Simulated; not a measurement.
Input file for the program: R-RI-MP2/aug-cc-pV(T+d)Z on PH3 (SMILES P) with ghost functions, monomers drawn apart or pushed together. Files ending in .json are basis or fitting sets from the Basis Set Exchange.

Input for the program:
```yaml
crystal:
  periodic: [false, false, false]
  atoms:
    - {symbol: P, position_ang: [0.21242881, -1.01428046, 1.20216667]}
    - {symbol: H, position_ang: [-0.99159670, -0.30691906, 0.95595690]}
    - {symbol: H, position_ang: [1.00744067, 0.15961408, 1.20616193]}
    - {symbol: H, position_ang: [0.44516401, -1.28152359, -0.17060814]}
basis:
  gaussian:
    orbitals: aug-cc-pV_T+d_Z.json
    fitting: {mean_field: def2-universal-JKFIT, correlation: aug-cc-pVTZ-RIFIT.json}
    ghost_atoms:
      - {symbol: C, position_ang: [-0.57694932, 0.45945494, 4.99910466]}
      - {symbol: S, position_ang: [0.51672098, -0.84554778, 5.64786884]}
      - {symbol: H, position_ang: [-1.50153716, 0.04028047, 4.60768509]}
      - {symbol: H, position_ang: [-0.81509757, 1.10685173, 5.84133188]}
      - {symbol: H, position_ang: [-0.07865065, 1.05242675, 4.23438727]}
      - {symbol: H, position_ang: [0.62963658, -1.53674160, 4.50090862]}
magnetization: {spin_polarized: false}
correlation: {method: mp2, electrons: outside_noble_gas}
scf: {lower_state_search: off}
```

Question: Predict the final total energy.

Answer: -342.6639 hartree.
